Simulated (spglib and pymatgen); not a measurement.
Tb5(In2Pt)2: orthorhombic, a = 8.0890 Å, b = 18.2293 Å, c = 3.6484 Å, α = 90.00°, β = 90.00°, γ = 90.00°.

Task: Give the spacings of the planes (0 3 -2) and (3 3 -1) and the angle between them.

Result: d(0 3 -2) = 1.747 Å, d(3 3 -1) = 2.042 Å, angle between normals 50.7°; both lie in the zone [1 -2 -3].

Task: Give the spacings of the planes (013) and (-1 0 2) and the angle between them.

Result: d(013) = 1.213 Å, d(-1 0 2) = 1.779 Å, angle between normals 13.3°; both lie in the zone [2 -3 1].

Task: Give the spacings of the planes (302) and (2 -1 2) and the angle between them.

Result: d(302) = 1.511 Å, d(2 -1 2) = 1.656 Å, angle between normals 11.1°; both lie in the zone [2 -2 -3].

Structure: Materials Project mp-1208691, relaxed with DFT. Worked out with spglib and pymatgen to 0.01 Å.
